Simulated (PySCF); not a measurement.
FSi, charge +1, multiplicity 1.

```xyz
2

Si     0.0000     0.0000    -0.6036
F      0.0000     0.0000     0.9389
```
Charge +1, spin multiplicity 1.

Geometry: B3LYP-D3(BJ)/def2-TZVPD.

Level of theory: HF/pcSseg-2 (PySCF). Non-relativistic, no solvent.

Computed absolute GIAO shielding of each atom: isotropic value and principal components (ppm):
| atom | σ(iso) | σ11 | σ22 | σ33 | span |
|---|---|---|---|---|---|
| Si1 | 487.9 | 296.8 | 296.8 | 870.3 | 573.5 |
| F2 | 112.1 | -74.5 | -74.5 | 485.4 | 559.9 |
